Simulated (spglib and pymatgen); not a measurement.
A powder of Nd(NiSb)$_{2}$ is tetragonal.

Simulated powder pattern, Mo Kα, λ = 0.71073 Å (kinematic, ideal powder, no thermal factors, no anomalous dispersion; the 18 strongest lines at most, above 1 %, up to 2θ = 45°):

```json
[
 {"2θ (°)": "12.94", "I/Imax (%)": "15"},
 {"2θ (°)": "13.58", "I/Imax (%)": "14"},
 {"2θ (°)": "15.35", "I/Imax (%)": "100"},
 {"2θ (°)": "15.37", "I/Imax (%)": "69"},
 {"2θ (°)": "18.34", "I/Imax (%)": "77"},
 {"2θ (°)": "21.00", "I/Imax (%)": "22"},
 {"2θ (°)": "22.60", "I/Imax (%)": "23"},
 {"2θ (°)": "24.02", "I/Imax (%)": "40"},
 {"2θ (°)": "26.05", "I/Imax (%)": "28"},
 {"2θ (°)": "28.08", "I/Imax (%)": "17"},
 {"2θ (°)": "29.26", "I/Imax (%)": "21"},
 {"2θ (°)": "30.37", "I/Imax (%)": "28"},
 {"2θ (°)": "30.39", "I/Imax (%)": "9.8"},
 {"2θ (°)": "35.72", "I/Imax (%)": "12"},
 {"2θ (°)": "38.26", "I/Imax (%)": "14"},
 {"2θ (°)": "38.67", "I/Imax (%)": "12"},
 {"2θ (°)": "41.75", "I/Imax (%)": "12"},
 {"2θ (°)": "42.75", "I/Imax (%)": "9.8"}
]
```

**Question.** What lattice and cell parameters give these lines?

**Answer.** Centring P, a = 4.4596 Å, b = 4.4596 Å, c = 9.9267 Å, α = 90.00°, β = 90.00°, γ = 90.00°. Lines: 12.94° (110), 13.58° (111), 15.35° (112), 15.37° (103), 18.34° (200), 21.00° (114), 22.60° (105), 24.02° (213), 26.05° (220), 28.08° (116), 29.26° (215), 30.37° (312), 30.39° (303), 35.72° (323), 38.26° (208), 38.67° (316), 41.75° (420), 42.75° (228). The structure behind the pattern has space group P4/nmm, origin choice 1 (No. 129); the lines alone need not fix it.

Coordinates from mp-976380 of the Materials Project (computed, not measured). (spglib and pymatgen; tolerance 0.01 Å.)
